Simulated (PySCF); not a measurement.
ClHOS2W, multiplicity 1. Atoms are numbered in the order given.

```xyz
6

W      0.1422     0.0626    -0.0823
O      1.4075     0.4701    -1.1456
S      0.9637    -0.5238     1.8076
Cl    -1.2830     1.8319     0.1920
S     -0.8725    -1.8053    -1.0631
H     -1.4294    -2.2746     0.0816
```
Charge 0, spin multiplicity 1.

The structure is a stationary point at B3LYP-D3(BJ)/def2-SVP. The spin state was assumed, not searched. The structure was generated by enumeration; whether it is a known compound was not checked. The def2 effective core potentials stand for the cores of W; spin–orbit coupling is left out. One conformer was computed; it need not be the lowest.

Computed with PySCF with ωB97X/def2-TZVP.

The molecule is in vacuum.

```
Property                                                                                                         Value
---------------------------------------------------------------------------------------------  -----------------------
total energy                                                                                       -1399.75282 hartree
highest occupied level                                                                                       -10.40 eV
lowest empty level                                                                                            -1.45 eV
orbital gap                                                                                                    8.95 eV
dipole moment                                                                                                   2.33 D
quadrupole, principal values (traceless, Buckingham form, about the centre of nuclear charge)   -3.91, -1.80, 5.72 D·Å
mean static polarisability                                                                       93.6 bohr³ (13.87 Å³)
polarisability, principal values                                                               76.2, 97.0, 107.7 bohr³
```
